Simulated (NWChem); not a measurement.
C2H2BFN2; SMILES FB1N=CC=N1

```xyz
8

F      0.0000     0.0000    -2.0303
B      0.0000     0.0000    -0.7148
N      0.0000     1.2611     0.1075
C      0.0000     0.7757     1.2974
C      0.0000    -0.7757     1.2974
N      0.0000    -1.2611     0.1075
H      0.0000     1.3946     2.2201
H      0.0000    -1.3946     2.2201
```
Atoms are numbered in this order, from 1.

Results from NWChem. Pople sets run with spherical d functions. Structure relaxed at the PBE-D3(BJ)/def2-SVP level. Atomic charges in e: unrestrained fits to the electrostatic potential beside Mulliken populations; buried atoms are poorly determined by the fit.

For level B3LYP/def2-SVP:

```yaml
Mulliken F1: -0.06
ESP B2: 1.07
Mulliken B2: 0.13
Mulliken N3: -0.09
```

Estimate the same quantities for level Hartree-Fock/6-31G*.

The Mulliken F1 comes out as -0.36, the ESP B2 is 1.23 and the Mulliken B2 is 0.92. The Mulliken N3 is -0.53.
